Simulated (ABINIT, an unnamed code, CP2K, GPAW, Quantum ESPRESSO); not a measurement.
## Ca3Lu (P1, 4 atoms in the cell) computed with different codes at matched settings

Self-consistent single point.

```yaml
crystal:
  lattice:
    - [5.36177, 0.00000, 0.00000]
    - [0.00000, 5.36177, 0.00000]
    - [0.00000, 0.00000, 5.36177]
  atoms:
    - { symbol: Ca, position: [0.49684, 0.99898, 0.00843] }
    - { symbol: Ca, position: [0.99395, 0.49996, 0.99853] }
    - { symbol: Ca, position: [0.00265, 0.00248, 0.49072] }
    - { symbol: Lu, position: [0.50656, 0.49857, 0.50232] }
```

All programs got the same cell, k-point mesh and kind of occupations (in the unnamed code's words: kpoints.mp_grid.grid = 3 3 3; scf.occupations.method = fermi_dirac; scf.occupations.width = 0.136 eV); potentials, basis and cutoffs are each program's usual ones.

```
code                                                                                             model  pressure (GPa)  largest force (eV/Å)       cutoff
----------------  ------------------------------------------------------------------------------------  --------------  --------------------  -----------
ABINIT                                                              LDA (PW92), PAW (JTH v2.0 LDA PAW)           -2.53                 0.179        24 Ha
GPAW                                     LDA (Perdew-Wang 92), GPAW PAW datasets LDA (gpaw-data 1.0.1)           -2.29                 0.180       800 eV
CP2K              LDA (Pade form), GPW, DZVP-MOLOPT-SR-GTH basis, GTH-PADE potentials (GTH_POTENTIALS)           -1.82                 0.193  grid 500 Ry
unnamed                                                            LDA (PW92), PAW files made with PBE           -2.40                 0.179      default
Quantum ESPRESSO                                        LDA (PZ), PSlibrary PAW (LDA) pseudopotentials           -2.57                 0.179        50 Ry
```

Size of the force on each atom (eV/Å):

```csv
code,Ca1,Ca2,Ca3,Lu4
ABINIT,0.152,0.091,0.179,0.104
GPAW,0.153,0.092,0.180,0.106
CP2K,0.160,0.095,0.193,0.107
unnamed code,0.151,0.091,0.179,0.105
Quantum ESPRESSO,0.152,0.092,0.179,0.105
```

The spread over the programs that give each value: pressure within 0.75 GPa; largest force within 0.014 eV/Å.

The starting cell comes from a database of computed structures (which also holds hypothetical and non-ambient phases and stackings), without a prior relaxation at this level. Its atoms were displaced at random from the sites of space group no. 221. On the unnamed code's run: Spin-orbit coupling is off. Without a gap this mesh is coarse (it stands for a supercell whose shortest vector is 16 Å).

Q: Why do the programs differ, and what cannot be compared?

A: Differences of this kind can come from the potentials, where these differ, and from what each basis and cutoff leave unconverged. The valence holds different numbers of electrons (ABINIT 55, GPAW 55, CP2K 55, the unnamed code 55, Quantum ESPRESSO 41). The zero of total energies and Fermi levels follows the potentials and each program's conventions, so they are not compared here. CP2K uses small atom-centred bases, whose incompleteness enters pressures, forces and empty levels differently from a plane-wave cutoff. The unnamed code's pressure is given at a fixed set of plane waves, as the other plane-wave codes print theirs. The same LDA comes in different parametrisations, which differ slightly.

Left out of this page: Elk and FLEUR (not drawn, or without a comparable value).

Keys are those of the unnamed code.
